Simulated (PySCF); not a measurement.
C3H7BO2, SMILES C1OB(OC)C1. Geometry optimised at PBE-D3(BJ)/def2-SVP. The structure was generated by enumeration, and PubChem lists no compound with its InChIKey, so it may never have been made. Other conformers were not sampled.

Question: Give the equilibrium geometry at PBE-D3(BJ)/def2-SVP (PySCF confirms it by a frequency run) as Cartesian coordinates in Å, and its point group. (Estimate from the structure and the level; the computed values follow.)

Answer: One answer among several that fit: point group Cs.
```xyz
13

C      0.2899     2.3607     0.0000
O     -0.6340     1.2876     0.0000
B     -0.2154    -0.0003     0.0000
C      1.1468    -0.8351     0.0000
C      0.1076    -1.9795     0.0000
O     -1.0622    -1.0961     0.0000
H      0.1275     2.9924     0.8985
H      1.3444     2.0088     0.0000
H      0.1275     2.9924    -0.8985
H      1.7858    -0.7780     0.9024
H      1.7858    -0.7780    -0.9024
H      0.1050    -2.6230    -0.9052
H      0.1050    -2.6230     0.9052
```
